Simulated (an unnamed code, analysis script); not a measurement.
# Collinear and non-collinear states of ZrMnP, part 2 of 3

Wanted: the lowest arrangement of moments that fits this cell of ZrMnP.

unnamed code; PBEsol, PAW set soft_1 (files made for PBE).

So far, largest spin moment in the atom's sphere (μB): step 2 (the collinear state) 1.98.

## Step 4: Start: ferro

Level of this step: unnamed-code DFT on spinors from a typed pattern of moment directions; PBEsol, PAW set soft_1; PAW set soft_1 (unnamed code).

The parallel pattern comes first.

File input.yaml:

```yaml
crystal:
  lattice:
    - [0.0, -3.63143121, 0.0]
    - [-6.4484385102, 0.0, 0.0]
    - [0.0, 0.0, -7.5877317903]
  atoms:
    - { symbol: Zr, position: [0.75, 0.96700388, 0.67611411] }
    - { symbol: Zr, position: [0.75, 0.46700388, 0.82388589] }
    - { symbol: Zr, position: [0.25, 0.53299612, 0.17611411] }
    - { symbol: Zr, position: [0.25, 0.03299612, 0.32388589] }
    - { symbol: Mn, position: [0.25, 0.13478916, 0.94009855], spin: 1.98, spin_axis: [0.0, 0.0, 1.0] }
    - { symbol: Mn, position: [0.75, 0.36521084, 0.44009855], spin: 1.98, spin_axis: [0.0, 0.0, 1.0] }
    - { symbol: Mn, position: [0.25, 0.63478916, 0.55990145], spin: 1.98, spin_axis: [0.0, 0.0, 1.0] }
    - { symbol: Mn, position: [0.75, 0.86521084, 0.05990145], spin: 1.98, spin_axis: [0.0, 0.0, 1.0] }
    - { symbol: P, position: [0.75, 0.23485368, 0.12774784] }
    - { symbol: P, position: [0.75, 0.73485369, 0.37225216] }
    - { symbol: P, position: [0.25, 0.76514632, 0.87225216] }
    - { symbol: P, position: [0.25, 0.26514632, 0.62774784] }
kpoints:
  mp_grid: { grid: [11, 6, 5] }
hamiltonian:
  xc: pbesol
  pseudopotentials: { kind: paw, paw: { folder: soft_1 }, xc_functional: pbe }
scf:
  occupations: { method: fermi_dirac, width: 0.05 }
  max_iter: 120
  convergence: { dr2_threshold: 1.0e-08 }
  lower_state_search: "off"
basis:
  ecutwfc: 420.0
magnetization:
  noncollinear: true
```

Launch:

```
> dft run input.yaml --threads 2 --pin off --max-ram 5632MiB --backend cpu --events-out ev --progress --plain --runs-dir out
```

Numbers of over 12 decimals in the logs are rounded to 6 here.

The log of the run:

```text
[...]
Crystal: 12 atoms, lattice volume = 177.682 Å³
Basis set: ecut = 420 eV, 3473 PW (Γ)
Bands: 154, of which v1, the nominal top of the filled ones, is band 128 counted from 1 (127 counted from 0)
Symmetry: 8 space group operations + 8 with time reversal
Moments: of one size on atoms that these operations exchange, one fixing the others by the rotation that the starting moments gave each, and all in one plane where the starting moments lie in one or along one axis (crystal.symmetry.detect: false holds none)
k-points: 72 of 330
[...]
Starting moments: Σ|m| = 7.92 μB on 4 of 12 sites
[...]
SCF iter   1: F=—  HF=-34967.122289 eV  |F-HF|=—  |Δ(HF+E_count)|=         —  Δρ=1.45e-1  dr2=5.56e1  dr2_m=1.99e-1  ethr=3.10e-3  |M|=6.87e0 ∫|m|=7.36e0 μB  |m|>n=0.0e0 m-floor=0.0e0 τ_xc=0.0e0  β_m=0.30  ⟨swp⟩=6.0  Hψ=39732  notcnv=0  defer=133
[...]
spin=Noncollinear: Kerker preconditioning applied to the charge; magnetization (m_x, m_y, m_z) channels mix plain (no charge-response kernel on spin).
SCF iter   2: F=—  HF=-34964.792892 eV  |F-HF|=—  |Δ(HF+E_count)|=    2.33e0  Δρ=8.42e-2  dr2=9.60e0  dr2_m=1.68e-1  ethr=3.10e-3  |M|=7.19e0 ∫|m|=7.83e0 μB  |m|>n=0.0e0 m-floor=0.0e0 τ_xc=0.0e0  β_m=1.00  ⟨swp⟩=3.9  Hψ=24752  notcnv=0  defer=598
[...]
SCF iter   6: F=—  HF=-34963.184239 eV  |F-HF|=—  |Δ(HF+E_count)|=   2.30e-2  Δρ=3.05e-3  dr2=2.28e-2  dr2_m=1.97e-3  ethr=5.74e-5  |M|=7.75e0 ∫|m|=8.99e0 μB  |m|>n=0.0e0 m-floor=0.0e0 τ_xc=0.0e0  β_m=0.30  ⟨swp⟩=2.3  Hψ=17539  notcnv=0  defer=446
[...]
spin-set hold released at iteration 6 (site moments contracting): the magnetisation degrees of freedom join the quasi-Newton model from the next iteration; the mixer history was flushed
SCF iter   7: F=—  HF=-34963.208666 eV  |F-HF|=—  |Δ(HF+E_count)|=   2.44e-2  Δρ=2.32e-3  dr2=1.66e-3  dr2_m=2.20e-3  ethr=1.78e-5  |M|=7.76e0 ∫|m|=9.03e0 μB  |m|>n=0.0e0 m-floor=0.0e0 τ_xc=0.0e0  β_m=0.55  ⟨swp⟩=2.2  Hψ=14379  notcnv=0  defer=448
[...]
SCF iter  15: F=-34963.237592 eV  HF=-34963.237592 eV  |F-HF|=1.46e-10  |Δ(HF+E_count)|=   7.63e-9  Δρ=3.64e-7  dr2=3.10e-10  dr2_m=6.45e-12  ethr=7.81e-12  |M|=7.87e0 ∫|m|=9.33e0 μB  |m|>n=0.0e0 m-floor=0.0e0 τ_xc=0.0e0  ⟨swp⟩=1.0  Hψ=24430  notcnv=0
SCF 1 converged in 15 iterations: F = -34963.237592 eV  dr2 = 3.10e-10
[...]
SCF converged after 15 iterations
Stability not checked: this state was not tested for a lower state beside it, because this non-collinear magnet's GGA is evaluated by the locally collinear projection, under which the energy is not smooth in the magnetisation (locally_collinear_gga; see scf.lower_state_search)
Magnetization: |M| = 7.8691 μB,  M = (+0.0000, +0.0000, +7.8691) μB
Absolute magnetization: 9.3333 μB (∫|m|, with the PAW one-centre terms)
Moment direction: held on its axis by an average over the rotations of spin about it
  site 0: m = (+0.0000, +0.0000, -0.0695) μB, |m| = 0.0695 μB  (R = 1.10 Å)
  site 1: m = (+0.0000, +0.0000, -0.0695) μB, |m| = 0.0695 μB  (R = 1.10 Å)
  site 2: m = (+0.0000, +0.0000, -0.0695) μB, |m| = 0.0695 μB  (R = 1.10 Å)
  site 3: m = (+0.0000, +0.0000, -0.0695) μB, |m| = 0.0695 μB  (R = 1.10 Å)
  site 4: m = (+0.0000, +0.0000, +1.9827) μB, |m| = 1.9827 μB  (R = 0.99 Å)
  site 5: m = (+0.0000, +0.0000, +1.9827) μB, |m| = 1.9827 μB  (R = 0.99 Å)
  site 6: m = (+0.0000, +0.0000, +1.9827) μB, |m| = 1.9827 μB  (R = 0.99 Å)
  site 7: m = (+0.0000, +0.0000, +1.9827) μB, |m| = 1.9827 μB  (R = 0.99 Å)
  site 8: m = (+0.0000, +0.0000, -0.0173) μB, |m| = 0.0173 μB  (R = 0.99 Å)
  site 9: m = (+0.0000, +0.0000, -0.0173) μB, |m| = 0.0173 μB  (R = 0.99 Å)
  site 10: m = (+0.0000, +0.0000, -0.0173) μB, |m| = 0.0173 μB  (R = 0.99 Å)
  site 11: m = (+0.0000, +0.0000, -0.0173) μB, |m| = 0.0173 μB  (R = 0.99 Å)
Free energy (F): -34963.237592 eV
[...]
Internal energy: -34963.203166 eV  (E = F + TS)
E sigma→0 (E₀):  -34963.220379 eV
Entropy (-TS):   -0.034426 eV (-2.869 meV/atom)
Fermi energy:    15.948119 eV
[...]
```

Run time: 6.9 min. Hardware: 2 threads of Arm Neoverse V1, shared host; peak memory 2.9 GiB.

It ends ferromagnetic; the largest site carries 1.98 μB.

Spin moment in the atom's sphere by atom:

```
atom  x (μB)  y (μB)  z (μB)  size
 Zr1    0.00    0.00   -0.07  0.07
 Zr2    0.00    0.00   -0.07  0.07
 Zr3    0.00    0.00   -0.07  0.07
 Zr4    0.00    0.00   -0.07  0.07
 Mn5    0.00    0.00    1.98  1.98
 Mn6    0.00    0.00    1.98  1.98
 Mn7    0.00    0.00    1.98  1.98
 Mn8    0.00    0.00    1.98  1.98
  P9    0.00    0.00   -0.02  0.02
 P10    0.00    0.00   -0.02  0.02
 P11    0.00    0.00   -0.02  0.02
 P12    0.00    0.00   -0.02  0.02
```

## Step 5: Start: tetrahedral

A symmetric pattern; a run keeps it where it is stationary.

input.yaml, the sections that differ from step 4:

```yaml
crystal:
  lattice:
    - [0.0, -3.63143121, 0.0]
    - [-6.4484385102, 0.0, 0.0]
    - [0.0, 0.0, -7.5877317903]
  atoms:
    - { symbol: Zr, position: [0.75, 0.96700388, 0.67611411] }
    - { symbol: Zr, position: [0.75, 0.46700388, 0.82388589] }
    - { symbol: Zr, position: [0.25, 0.53299612, 0.17611411] }
    - { symbol: Zr, position: [0.25, 0.03299612, 0.32388589] }
    - { symbol: Mn, position: [0.25, 0.13478916, 0.94009855], spin: 1.98, spin_axis: [0.57735, 0.57735, 0.57735] }
    - { symbol: Mn, position: [0.75, 0.36521084, 0.44009855], spin: 1.98, spin_axis: [0.57735, -0.57735, -0.57735] }
    - { symbol: Mn, position: [0.25, 0.63478916, 0.55990145], spin: 1.98, spin_axis: [-0.57735, 0.57735, -0.57735] }
    - { symbol: Mn, position: [0.75, 0.86521084, 0.05990145], spin: 1.98, spin_axis: [-0.57735, -0.57735, 0.57735] }
    - { symbol: P, position: [0.75, 0.23485368, 0.12774784] }
    - { symbol: P, position: [0.75, 0.73485369, 0.37225216] }
    - { symbol: P, position: [0.25, 0.76514632, 0.87225216] }
    - { symbol: P, position: [0.25, 0.26514632, 0.62774784] }
output:
  write_density: true
  write_potential: true
  elf: true
  volumetric_format: npy
# kpoints, hamiltonian, scf, basis, magnetization: as in step 4
```

The log of the run:

```text
[...]
Crystal: 12 atoms, lattice volume = 177.682 Å³
Basis set: ecut = 420 eV, 3473 PW (Γ)
Bands: 154, of which v1, the nominal top of the filled ones, is band 128 counted from 1 (127 counted from 0)
Symmetry: 8 space group operations
[...]
k-points: 72 of 330
[...]
Starting moments: Σ|m| = 7.92 μB on 4 of 12 sites
[...]
k-point 0: bands = [... 124 lower, 15.5944, 15.5944, 15.8152, 15.8152, 16.1057, 16.1057, 16.2919, 16.2919, ... 22 higher]
  k-point 1: bands = [... 124 lower, 15.6243, 15.6243, 15.8357, 15.8357, 15.9206, 15.9206, 16.5535, 16.5535, ... 22 higher]
  k-point 2: bands = [... 124 lower, 15.4582, 15.4582, 15.7798, 15.7798, 15.8596, 15.8597, 16.6801, 16.6801, ... 22 higher]
  k-point 71: bands = [... 124 lower, 15.4176, 15.4176, 15.4433, 15.4433, 16.4344, 16.4344, 16.6056, 16.6056, ... 22 higher]
[key lines of the parts left out:]
SCF converged after 28 iterations
Magnetization: |M| = 0.0000 μB,  M = (+0.0000, +0.0000, -0.0000) μB
Free energy (F): -34963.109703 eV
Fermi energy:    15.912635 eV
```

Elapsed: 15 min, on 2 threads; peak memory 3 GiB.

It ends antiferromagnetic; the largest site carries 1.96 μB.

Spin moment in the atom's sphere by atom:

```
atom  x (μB)  y (μB)  z (μB)  size
 Zr1    0.00    0.00    0.00  0.00
 Zr2    0.00    0.00    0.00  0.00
 Zr3    0.00    0.00    0.00  0.00
 Zr4    0.00    0.00    0.00  0.00
 Mn5    0.00    0.00    1.96  1.96
 Mn6    0.00    0.00   -1.96  1.96
 Mn7    0.00    0.00   -1.96  1.96
 Mn8    0.00    0.00    1.96  1.96
  P9    0.00    0.00    0.00  0.00
 P10    0.00    0.00    0.00  0.00
 P11    0.00    0.00    0.00  0.00
 P12    0.00    0.00    0.00  0.00
```

## Step 6: Start: 90 degrees in a plane

input.yaml, the sections that differ from step 5:

```yaml
crystal:
  lattice:
    - [0.0, -3.63143121, 0.0]
    - [-6.4484385102, 0.0, 0.0]
    - [0.0, 0.0, -7.5877317903]
  atoms:
    - { symbol: Zr, position: [0.75, 0.96700388, 0.67611411] }
    - { symbol: Zr, position: [0.75, 0.46700388, 0.82388589] }
    - { symbol: Zr, position: [0.25, 0.53299612, 0.17611411] }
    - { symbol: Zr, position: [0.25, 0.03299612, 0.32388589] }
    - { symbol: Mn, position: [0.25, 0.13478916, 0.94009855], spin: 1.98, spin_axis: [1.0, 0.0, 0.0] }
    - { symbol: Mn, position: [0.75, 0.36521084, 0.44009855], spin: 1.98, spin_axis: [0.0, 1.0, 0.0] }
    - { symbol: Mn, position: [0.25, 0.63478916, 0.55990145], spin: 1.98, spin_axis: [-1.0, 0.0, 0.0] }
    - { symbol: Mn, position: [0.75, 0.86521084, 0.05990145], spin: 1.98, spin_axis: [0.0, -1.0, 0.0] }
    - { symbol: P, position: [0.75, 0.23485368, 0.12774784] }
    - { symbol: P, position: [0.75, 0.73485369, 0.37225216] }
    - { symbol: P, position: [0.25, 0.76514632, 0.87225216] }
    - { symbol: P, position: [0.25, 0.26514632, 0.62774784] }
# kpoints, hamiltonian, scf, basis, magnetization: as in step 5
# output: removed
```

The log of the run:

```text
[...]
Crystal: 12 atoms, lattice volume = 177.682 Å³
Basis set: ecut = 420 eV, 3473 PW (Γ)
Bands: 154, of which v1, the nominal top of the filled ones, is band 128 counted from 1 (127 counted from 0)
Symmetry: 8 space group operations + 8 with time reversal
[...]
k-points: 72 of 330
[...]
Starting moments: Σ|m| = 7.92 μB on 4 of 12 sites
[...]
site 9: m = (+0.0002, -0.0002, +0.0000) μB, |m| = 0.0003 μB  (R = 0.99 Å)
  site 10: m = (-0.0002, +0.0002, +0.0000) μB, |m| = 0.0003 μB  (R = 0.99 Å)
  site 11: m = (+0.0002, -0.0002, +0.0000) μB, |m| = 0.0003 μB  (R = 0.99 Å)
Free energy (F): -34963.109703 eV
[...]
Internal energy: -34963.051930 eV  (E = F + TS)
E sigma→0 (E₀):  -34963.080817 eV
Entropy (-TS):   -0.057774 eV (-4.814 meV/atom)
Fermi energy:    15.912629 eV
[...]
[key lines of the parts left out:]
SCF converged after 24 iterations
Magnetization: |M| = 0.0000 μB,  M = (-0.0000, -0.0000, +0.0000) μB
```

The job ended after 12 min (2 threads; peak memory 3 GiB; 25 min of CPU time).

It ends antiferromagnetic; the largest site carries 1.96 μB.

Spin moment in the atom's sphere by atom:

```
atom  x (μB)  y (μB)  z (μB)  size
 Zr1    0.00    0.00    0.00  0.00
 Zr2    0.00    0.00    0.00  0.00
 Zr3    0.00    0.00    0.00  0.00
 Zr4    0.00    0.00    0.00  0.00
 Mn5    1.39   -1.39    0.00  1.96
 Mn6   -1.39    1.39    0.00  1.96
 Mn7   -1.39    1.39    0.00  1.96
 Mn8    1.39   -1.39    0.00  1.96
  P9    0.00    0.00    0.00  0.00
 P10    0.00    0.00    0.00  0.00
 P11    0.00    0.00    0.00  0.00
 P12    0.00    0.00    0.00  0.00
```

## Step 7: Start: random 1

Random directions favour no pattern, so the moments can find one that was not thought of.

input.yaml, the sections that differ from step 6:

```yaml
crystal:
  lattice:
    - [0.0, -3.63143121, 0.0]
    - [-6.4484385102, 0.0, 0.0]
    - [0.0, 0.0, -7.5877317903]
  atoms:
    - { symbol: Zr, position: [0.75, 0.96700388, 0.67611411] }
    - { symbol: Zr, position: [0.75, 0.46700388, 0.82388589] }
    - { symbol: Zr, position: [0.25, 0.53299612, 0.17611411] }
    - { symbol: Zr, position: [0.25, 0.03299612, 0.32388589] }
    - { symbol: Mn, position: [0.25, 0.13478916, 0.94009855], spin: 1.98, spin_axis: [-0.501042, 0.146591, -0.852917] }
    - { symbol: Mn, position: [0.75, 0.36521084, 0.44009855], spin: 1.98, spin_axis: [0.510044, -0.500209, -0.699747] }
    - { symbol: Mn, position: [0.25, 0.63478916, 0.55990145], spin: 1.98, spin_axis: [-0.689726, 0.723217, 0.035132] }
    - { symbol: Mn, position: [0.75, 0.86521084, 0.05990145], spin: 1.98, spin_axis: [0.068582, 0.245976, 0.966847] }
    - { symbol: P, position: [0.75, 0.23485368, 0.12774784] }
    - { symbol: P, position: [0.75, 0.73485369, 0.37225216] }
    - { symbol: P, position: [0.25, 0.76514632, 0.87225216] }
    - { symbol: P, position: [0.25, 0.26514632, 0.62774784] }
# kpoints, hamiltonian, scf, basis, magnetization: as in step 6
```

The log of the run:

```text
[...]
Crystal: 12 atoms, lattice volume = 177.682 Å³
Basis set: ecut = 420 eV, 3473 PW (Γ)
Bands: 154, of which v1, the nominal top of the filled ones, is band 128 counted from 1 (127 counted from 0)
Symmetry: 2 space group operations
[...]
k-points: 180 of 330
[...]
Starting moments: Σ|m| = 7.92 μB on 4 of 12 sites
[...]
site 9: m = (+0.0108, -0.0108, +0.0081) μB, |m| = 0.0173 μB  (R = 0.99 Å)
  site 10: m = (+0.0108, -0.0108, +0.0081) μB, |m| = 0.0173 μB  (R = 0.99 Å)
  site 11: m = (+0.0108, -0.0108, +0.0081) μB, |m| = 0.0173 μB  (R = 0.99 Å)
Free energy (F): -34963.237592 eV
[...]
Internal energy: -34963.203166 eV  (E = F + TS)
E sigma→0 (E₀):  -34963.220379 eV
Entropy (-TS):   -0.034426 eV (-2.869 meV/atom)
Fermi energy:    15.948125 eV
[...]
[key lines of the parts left out:]
SCF converged after 42 iterations
Magnetization: |M| = 7.8691 μB,  M = (-4.9026, +4.9154, -3.7048) μB
```

Elapsed: 49 min, on 2 threads; peak memory 4.8 GiB; 1.6 h of CPU time.

It ends ferromagnetic; the largest site carries 1.98 μB.

Spin moment in the atom's sphere by atom:

| atom | x (μB) | y (μB) | z (μB) | size |
| --- | --- | --- | --- | --- |
| Zr1 | 0.04 | -0.04 | 0.03 | 0.07 |
| Zr2 | 0.04 | -0.04 | 0.03 | 0.07 |
| Zr3 | 0.04 | -0.04 | 0.03 | 0.07 |
| Zr4 | 0.04 | -0.04 | 0.03 | 0.07 |
| Mn5 | -1.24 | 1.24 | -0.93 | 1.98 |
| Mn6 | -1.24 | 1.24 | -0.93 | 1.98 |
| Mn7 | -1.24 | 1.24 | -0.93 | 1.98 |
| Mn8 | -1.24 | 1.24 | -0.93 | 1.98 |
| P9 | 0.01 | -0.01 | 0.01 | 0.02 |
| P10 | 0.01 | -0.01 | 0.01 | 0.02 |
| P11 | 0.01 | -0.01 | 0.01 | 0.02 |
| P12 | 0.01 | -0.01 | 0.01 | 0.02 |

[end of part 2 of 3]

[Logs and program files are shortened in this print: banners, set-up blocks, solver, clock and traceback lines can be left out without a mark of their own.]

[Logs are printed without paths, hosts, clocks, repeated set-up lines and the standing remarks that a program may print on its own settings, such as how far it seeks lower states.]

[Hosts, paths, dates, database ids (printed as entryN), source tags and the programs' standing remarks are cut or masked in the printed files.]
